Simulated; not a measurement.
Input (CCSD(T)/6-31G):

Input for the program:
```yaml
crystal:
  periodic: [false, false, false]
  atoms:
    - {symbol: C, position_ang: [-0.47305770, -1.24847786, -1.40775294]}
    - {symbol: Si, position_ang: [-0.03090194, -0.11688945, -0.12253044]}
    - {symbol: C, position_ang: [0.10500564, 1.68349646, -0.76114912]}
    - {symbol: C, position_ang: [-1.31870193, -0.09527679, 1.29479035]}
    - {symbol: C, position_ang: [1.62584830, -0.29084379, 0.87424138]}
    - {symbol: H, position_ang: [-0.79764248, -2.25768998, -1.15063703]}
    - {symbol: H, position_ang: [0.04464823, -1.20533609, -2.36696738]}
    - {symbol: H, position_ang: [0.43800357, 2.37909471, 0.01731403]}
    - {symbol: H, position_ang: [-0.85884959, 2.02636011, -1.14572135]}
    - {symbol: H, position_ang: [0.82499414, 1.73699806, -1.58468831]}
    - {symbol: H, position_ang: [-2.29110918, 0.23690200, 0.92256788]}
    - {symbol: H, position_ang: [-1.44931217, -1.10450909, 1.69957893]}
    - {symbol: H, position_ang: [-1.01924282, 0.55841822, 2.12168606]}
    - {symbol: H, position_ang: [1.66352677, -1.26653053, 1.37048071]}
    - {symbol: H, position_ang: [2.48049098, -0.24581944, 0.19072370]}
    - {symbol: H, position_ang: [1.76255385, 0.48517629, 1.64031086]}
basis:
  gaussian:
    orbitals: 6-31G
total_charge: -1
magnetization: {spin_polarized: false}
correlation: {method: ccsd_t, electrons: outside_noble_gas}
```

End of the output:

```
9 core orbitals not correlated
reference -12153.65227027 eV, -446.6384828910 hartree; 16, 16 occupied and 46, 46 virtual orbitals, 1000 factors
second order -11.60395471 eV of doubles, -0.00000000 eV of singles
coupled cluster: 0.46 GiB planned
cycle   1  -12.68395794 eV  change    -1.1e0 eV  update   9.0e-2
cycle   2  -13.19755676 eV  change   -5.1e-1 eV  update   3.2e-2
cycle   3  -13.28070164 eV  change   -8.3e-2 eV  update   1.1e-2
cycle   4  -13.28266886 eV  change   -2.0e-3 eV  update   3.4e-3
cycle   5  -13.28226412 eV  change    4.0e-4 eV  update   1.4e-3
cycle   6  -13.28196363 eV  change    3.0e-4 eV  update   4.6e-4
cycle   7  -13.28174005 eV  change    2.2e-4 eV  update   1.7e-4
cycle   8  -13.28170739 eV  change    3.3e-5 eV  update   6.1e-5
cycle   9  -13.28169122 eV  change    1.6e-5 eV  update   1.7e-5
perturbative correction -0.31846349 eV, -0.0117033172 hartree
Total energy: -12167.25242498 eV, -447.1382793581 hartree
```

It need not be the lowest isomer of its formula. Whether it binds its extra electron was not tested at this geometry.
